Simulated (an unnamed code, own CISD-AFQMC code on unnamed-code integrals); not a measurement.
CClNSi, SMILES `[C-]#[N+][Si]Cl` (lower singlet) (charge 0, multiplicity 1). This singlet lies 2.19 eV below the relaxed triplet at the level frozen-core CCSD(T)/cc-pVTZ // PBE0-D3(BJ)/def2-TZVP (unnamed code).

Cartesian coordinates (Å):
```xyz
4

C     -1.9143    -0.3765    -0.0752
N     -0.8017     0.0055    -0.0158
Si     0.6725     0.9568     0.1061
Cl     2.0434    -0.5859    -0.0152
```
Charge 0, spin multiplicity 1.

Frozen-core correlation energies in cc-pVDZ at a geometry from PBE0-D3(BJ)/def2-TZVP, on an HF energy of -840.77450 Ha (<S^2> = 0.00, restricted and unstable towards unrestricted orbitals). Wave-function levels are from the unnamed code, the walk from an own CISD-AFQMC code on the unnamed code integrals (time step 0.005/Ha, trial state from CCSD amplitudes, largest double 0.09).

| level | correlation energy (mHa) |
|---|---|
| MP2 | -465.6 |
| CCSD | -497.8 |
| CCSD(T) | -516.9 |
| CCSDT(Q) | -519.5 |

### Question
What correlation energy does phaseless AFQMC give, and where does it lie among these levels?

### Answer
-519.1 ± 0.4 mHa (one standard error). AFQMC minus each level: MP2 -53.5 mHa, CCSD -21.3 mHa, CCSD(T) -2.2 mHa, CCSDT(Q) +0.4 mHa.
